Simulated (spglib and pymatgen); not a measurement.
```
CELL_PARAMETERS angstrom
      7.28596     0.00000     0.00000
     -3.64298     6.30983     0.00000
      0.00000     0.00000     5.68696
ATOMIC_POSITIONS crystal
  Pm 0.33333 0.66667 0.75000
  Pm 0.66667 0.33333 0.25000
  Dy 0.16585 0.33170 0.25000
  Dy 0.83415 0.66830 0.75000
  Dy 0.83415 0.16585 0.75000
  Dy 0.16585 0.83415 0.25000
  Dy 0.66830 0.83415 0.25000
  Dy 0.33170 0.16585 0.75000
```

Compute the reciprocal basis b1, b2, b3 (a_i·b_j = 2π δ_ij).

rows in 1/Å:
```
0.8624  0.4979  0.0000
0.0000  0.9958  0.0000
0.0000  0.0000  1.1048
```

Zone volume 0.9488 Å⁻³.

Reduce the Γ-centred 7×7×8 Monkhorst–Pack mesh by symmetry and time reversal: how many points are left?

40 of 392.

Which high-symmetry points and path would a band plot use?

This is not unique; one that fits is the path of Hinuma et al. (seekpath, lattice type hP2): Γ–M, M–K, K–Γ, Γ–A, A–L, L–H, H–A, L–M, H–K.

| point | k1 | k2 | k3 |
|---|---|---|---|
| Γ | 0.0000 | 0.0000 | 0.0000 |
| M | 0.5000 | 0.0000 | 0.0000 |
| K | 0.3333 | 0.3333 | 0.0000 |
| A | 0.0000 | 0.0000 | 0.5000 |
| L | 0.5000 | 0.0000 | 0.5000 |
| H | 0.3333 | 0.3333 | 0.5000 |

The structure is the DFT-relaxed one (GGA, GGA+U or r2SCAN) of Materials Project entry mp-1186565. By spglib and pymatgen, symprec 0.01 Å.
